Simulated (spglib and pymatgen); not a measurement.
**Gd₂SeO₂: one structure**

Space group P-3m1 (No. 164); a = 3.893 Å, b = 3.893 Å, c = 6.879 Å, α = 90.00°, β = 90.00°, γ = 120.00°

```
atom  site  symmetry       x       y       z
----  ----  --------  ------  ------  ------
Gd      2d       3m.  0.3333  0.6667  0.2895
Se      1a      -3m.  0.0000  0.0000  0.0000
O       2d       3m.  0.6667  0.3333  0.3747
```

### Question
Compute the powder pattern for Cu Kα radiation (λ = 1.54184 Å).

### Answer
Simulated powder pattern, Cu Kα, λ = 1.54184 Å (kinematic, ideal powder, no thermal factors, no anomalous dispersion; the 30 strongest lines at most, above 1 %, up to 2θ = 90°):

```tsv
2θ (°)	d (Å)	I/Imax (%)	hkl
25.90	3.439	11	(0002)
26.44	3.371	7.5	(1 0 -1 0)
29.51	3.027	100	(0 1 -1 1)+(1 0 -1 1)
37.35	2.408	41	(1 0 -1 2)+(0 1 -1 2)
39.29	2.293	10	(0003)
46.67	1.946	34	(1 1 -2 0)
47.98	1.896	17	(0 1 -1 3)+(1 0 -1 3)
53.27	1.720	2.1	(0004)
54.14	1.694	9.4	(1 1 -2 2)
56.18	1.637	17	(2 0 -2 1)+(0 2 -2 1)
60.43	1.532	9.0	(0 1 -1 4)+(1 0 -1 4)
61.24	1.514	9.8	(0 2 -2 2)+(2 0 -2 2)
62.60	1.484	15	(1 1 -2 3)
69.17	1.358	5.5	(2 0 -2 3)+(0 2 -2 3)
73.48	1.289	5.0	(1 1 -2 4)
74.49	1.274	5.5	(0 1 -1 5)+(1 0 -1 5)
75.95	1.253	14	(1 2 -3 1)+(2 1 -3 1)
79.64	1.204	4.1	(2 0 -2 4)+(0 2 -2 4)
80.36	1.195	9.2	(2 1 -3 2)+(1 2 -3 2)
86.63	1.124	5.7	(3 0 -3 0)
86.66	1.123	2.7	(1 1 -2 5)
87.60	1.114	6.0	(1 2 -3 3)+(2 1 -3 3)
```

Coordinates from mp-13973 of the Materials Project (computed, not measured). Worked out with spglib and pymatgen to 0.01 Å.
